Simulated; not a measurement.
System: sum formula WOCl$_{2}$, charge 0, multiplicity 3. The spin state was set by rule; other spins were not relaxed. SMILES: [O]=[W]([Cl])[Cl]
Geometry: optimised at B3LYP-D3(BJ)/def2-TZVP.

Wanted: vertical electron affinity (to the doublet state of charge -1; a negative value means that the extra electron is unbound and the number depends on the basis; each state is the SCF solution reached for its spin; the UHF <S^2> is 1.06 for the doublet (pure: 0.75) and 2.12 for the triplet (pure: 2.00); for the doublet T1 is 0.045), in eV. Cores are frozen in the correlated levels unless marked. Open shells are spin-unrestricted. Spin-orbit coupling is left out. Frozen are the shells of the preceding noble gas and the d and f shells that filled before the atom's block. In def2 rows, elements after Kr have scalar-relativistic effective core potentials. Anions need diffuse functions: def2-D sets add few. CBS(X,Y): correlation extrapolated as X^-3; Hartree-Fock from the larger set.

```tsv
level	program	vertical electron affinity (eV)
SVWN5/def2-TZVPD	unnamed code	2.11
r2SCAN/def2-TZVPD	unnamed code	1.72
wB97X-V/def2-TZVPD	unnamed code	1.95
wB97X/def2-TZVPD	unnamed code	2.08
MP2/def2-SVPD	unnamed code	1.72
MP2/def2-TZVPPD	unnamed code	1.77
RI-MP2/CBS(def2-TZVPPD,def2-QZVPPD)	unnamed code	1.88
CCSD/def2-SVPD	unnamed code	1.76
CCSD/def2-TZVPPD	unnamed code	1.78
```
